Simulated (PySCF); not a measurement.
Gas-phase reaction: 2 SnF2 + 2 HF + 2 Cl ⇌ 2 SnHCl + 3 F2

Computed with PySCF and rigid-rotor harmonic-oscillator thermochemistry at 1 bar. † marks an energy on the PBE0/def2-TZVP geometry and frequencies; other levels use their own. MP2 and CCSD(T) freeze the core. Open shells (unrestricted): Cl (multiplicity 2, electronic degeneracy 6); the rest are closed-shell singlets. Spin-orbit splitting is ignored; it lowers the true energy and changes the entropy of Cl. B3LYP is the form with VWN-RPA correlation. Sn: scalar-relativistic def2 core potential, no spin-orbit coupling. SnHCl: computed as isolated molecules; such fragments, hydroxides, amides, oligomers or adducts are transient or little studied in the gas. MP2 isn't extrapolated to the basis-set limit; its ΔH°(298 K) is 1419.8 kJ in def2-SVP and 1463.3 kJ in def2-TZVPP. CCSD(T) isn't extrapolated to the basis-set limit; its ΔH°(298 K) is 1327.7 kJ in def2-SVP and 1381.7 kJ in def2-TZVPP. The harmonic model lacks anharmonicity and excited electronic states, which grow with temperature; levels with a mode under 35 cm⁻¹ are left out.

ΔH° and ΔS° at 298 K: B3LYP/def2-TZVP† 1367 kJ, -94 J/K; BLYP/def2-TZVP† 1313 kJ, -94 J/K; CCSD(T)/def2-TZVPP† 1382 kJ, -94 J/K; M06-2X/def2-TZVP† 1423 kJ, -94 J/K; MP2/def2-SVP† 1420 kJ, -94 J/K; PBE/def2-SVP 1162 kJ, -93 J/K.

Q: With the heat capacities included, give log10 K (1 bar) at 1000, 1400, 1600, 1800, 2000 K from B3LYP/def2-TZVP†, BLYP/def2-TZVP†, CCSD(T)/def2-TZVPP†, M06-2X/def2-TZVP†, MP2/def2-SVP†, PBE/def2-SVP.

A: 
```
T (K)  B3LYP/def2-TZVP†  BLYP/def2-TZVP†  CCSD(T)/def2-TZVPP†  M06-2X/def2-TZVP†  MP2/def2-SVP†  PBE/def2-SVP
-----  ----------------  ---------------  -------------------  -----------------  -------------  ------------
1000              -76.7            -73.8                -77.4              -79.6          -79.4         -65.9
1400              -56.4            -54.3                -56.9              -58.4          -58.3         -48.6
1600              -50.0            -48.2                -50.5              -51.8          -51.7         -43.2
1800              -45.1            -43.5                -45.5              -46.7          -46.6         -39.0
2000              -41.1            -39.7                -41.5              -42.5          -42.5         -35.6
```
